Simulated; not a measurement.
Input file for C2Br2ClF, SMILES C(=C(Br)Br)(Cl)F, PBE-D3(BJ)/def2-SVP.

Input for the program:
```yaml
crystal:
  periodic: [false, false, false]
  atoms:
    - {symbol: F, position_ang: [-2.39235775, -0.29794155, -0.00000000]}
    - {symbol: C, position_ang: [-1.14223571, -0.76131055, 0.00000000]}
    - {symbol: Cl, position_ang: [-1.02799204, -2.46594323, 0.00000000]}
    - {symbol: C, position_ang: [-0.10299516, 0.07562781, -0.00000000]}
    - {symbol: Br, position_ang: [-0.33372709, 1.94205585, 0.00000000]}
    - {symbol: Br, position_ang: [1.66168336, -0.55015284, -0.00000000]}
basis:
  gaussian:
    orbitals: def2-SVP
hamiltonian:
  xc: pbe
  dispersion: d3bj
relax: {f_tol: 0.002, max_steps: 200}
```

It prints:

```
WARN dft: RAYON_NUM_THREADS=1 ignored (pool sized by the plan → 1); use --threads N
Functional definition: PBE
integrals: 0.08 GiB planned
1349 factors; their error is unknown
mean field: 0.38 GiB planned
mean field evaluation 1: about -157345.4654 eV, gradient 4.2e1 eV
mean field evaluation 2: about -157333.4914 eV, gradient 7.7e1 eV
mean field evaluation 4: about -157349.2866 eV, gradient 8.3e0 eV
mean field evaluation 8: about -157349.4447 eV, gradient 1.5e-1 eV
mean field evaluation 16: about -157349.2982 eV, gradient 2.1e-4 eV
mean field -157349.29821850 eV, -5782.4800543449 hartree, gradient 1.9e-5 eV, S^2 0.000000; 0 other end points of the search recorded, 0 dependent functions left out
the calculation of the forces begins
reference -157349.29824563 eV, -5782.4800553418 hartree; 54, 54 occupied and 70, 70 virtual orbitals, 1349 factors
relax step   1: F+E_penalty+E_count = -157349.51842185 eV  Δ(F+E_penalty+E_count) = +0.000e0 eV  max|allowed force component| = 1.146e0 eV/Å  Δτ_max = 0.0000 Å  (31 SCF iters, accepted)
these checks for a lower state are left out or cut short: starts, cluster_reference, orbital_swaps, neighbouring_geometries, increment
integrals: 0.08 GiB planned
1349 factors; their error is unknown
mean field: 0.38 GiB planned
mean field -157349.32154639 eV, -5782.4809116291 hartree, gradient 2.5e-5 eV, S^2 0.000000; 0 other end points of the search recorded, 0 dependent functions left out
the calculation of the forces begins
reference -157349.32157367 eV, -5782.4809126314 hartree; 54, 54 occupied and 70, 70 virtual orbitals, 1349 factors
relax step   2: F+E_penalty+E_count = -157349.54090637 eV  Δ(F+E_penalty+E_count) = -2.248e-2 eV  max|allowed force component| = 3.185e-1 eV/Å  Δτ_max = 0.0303 Å  (32 SCF iters, accepted)
these checks for a lower state are left out or cut short: starts, cluster_reference, orbital_swaps, neighbouring_geometries, increment
integrals: 0.08 GiB planned
1349 factors; their error is unknown
mean field: 0.37 GiB planned
mean field evaluation 32: about -157349.3230 eV, gradient 4.9e-5 eV
mean field -157349.32299563 eV, -5782.4809648877 hartree, gradient 2.1e-5 eV, S^2 0.000000; 0 other end points of the search recorded, 0 dependent functions left out
the calculation of the forces begins
reference -157349.32302293 eV, -5782.4809658908 hartree; 54, 54 occupied and 70, 70 virtual orbitals, 1349 factors
relax step   3: F+E_penalty+E_count = -157349.54221021 eV  Δ(F+E_penalty+E_count) = -1.304e-3 eV  max|allowed force component| = 9.426e-2 eV/Å  Δτ_max = 0.0047 Å  (32 SCF iters, accepted)
these checks for a lower state are left out or cut short: starts, cluster_reference, orbital_swaps, neighbouring_geometries, increment
integrals: 0.08 GiB planned
1349 factors; their error is unknown
mean field: 0.38 GiB planned
mean field -157349.32318443 eV, -5782.4809718258 hartree, gradient 2.5e-5 eV, S^2 0.000000; 0 other end points of the search recorded, 0 dependent functions left out
the calculation of the forces begins
reference -157349.32321172 eV, -5782.4809728289 hartree; 54, 54 occupied and 70, 70 virtual orbitals, 1349 factors
relax step   4: F+E_penalty+E_count = -157349.54238823 eV  Δ(F+E_penalty+E_count) = -1.780e-4 eV  max|allowed force component| = 4.946e-2 eV/Å  Δτ_max = 0.0015 Å  (32 SCF iters, accepted)
these checks for a lower state are left out or cut short: starts, cluster_reference, orbital_swaps, neighbouring_geometries, increment
integrals: 0.08 GiB planned
1349 factors; their error is unknown
mean field: 0.38 GiB planned
mean field -157349.32320197 eV, -5782.4809724704 hartree, gradient 1.1e-5 eV, S^2 0.000000; 0 other end points of the search recorded, 0 dependent functions left out
the calculation of the forces begins
reference -157349.32322926 eV, -5782.4809734733 hartree; 54, 54 occupied and 70, 70 virtual orbitals, 1349 factors
relax step   5: F+E_penalty+E_count = -157349.54242722 eV  Δ(F+E_penalty+E_count) = -3.899e-5 eV  max|allowed force component| = 1.190e-2 eV/Å  Δτ_max = 0.0013 Å  (26 SCF iters, accepted)
these checks for a lower state are left out or cut short: starts, cluster_reference, orbital_swaps, neighbouring_geometries, increment
integrals: 0.08 GiB planned
1349 factors; their error is unknown
mean field: 0.37 GiB planned
mean field -157349.32320464 eV, -5782.4809725685 hartree, gradient 3.3e-5 eV, S^2 0.000000; 0 other end points of the search recorded, 0 dependent functions left out
the calculation of the forces begins
reference -157349.32323193 eV, -5782.4809735715 hartree; 54, 54 occupied and 70, 70 virtual orbitals, 1349 factors
relax step   6: F+E_penalty+E_count = -157349.54242936 eV  Δ(F+E_penalty+E_count) = -2.139e-6 eV  max|allowed force component| = 1.832e-3 eV/Å  Δτ_max = 0.0004 Å  (21 SCF iters, accepted)
integrals: 0.08 GiB planned
1349 factors; their error is unknown
mean field: 0.37 GiB planned
mean field evaluation 64: about -157349.4675 eV, gradient 1.2e0 eV
mean field -157349.32320464 eV, -5782.4809725685 hartree, gradient 3.3e-5 eV, S^2 0.000000; 1 other end points of the search recorded, 0 dependent functions left out
the calculation of the forces begins
reference -157349.32323193 eV, -5782.4809735715 hartree; 54, 54 occupied and 70, 70 virtual orbitals, 1349 factors
Total energy: -157349.54245665 eV, -5782.4890299315 hartree
Atom 0 at    -2.395129    -0.295887    -0.000000 Å, force     0.000745     0.001268    -0.000000 eV/Å
Atom 1 at    -1.149002    -0.759117     0.000000 Å, force    -0.001428    -0.000275     0.000000 eV/Å
Atom 2 at    -1.050986    -2.474091    -0.000000 Å, force     0.000895    -0.000745    -0.000000 eV/Å
Atom 3 at    -0.079603     0.076973     0.000000 Å, force    -0.000454     0.001808    -0.000000 eV/Å
Atom 4 at    -0.355196     1.942037    -0.000000 Å, force    -0.000116    -0.001832    -0.000000 eV/Å
Atom 5 at     1.692292    -0.547579    -0.000000 Å, force     0.000359    -0.000223    -0.000000 eV/Å
Dipole moment:     0.048705    -0.071723    -0.000000 e Å
```

The calculation finished and met its thresholds.

Cost: roughly 23 core-seconds.
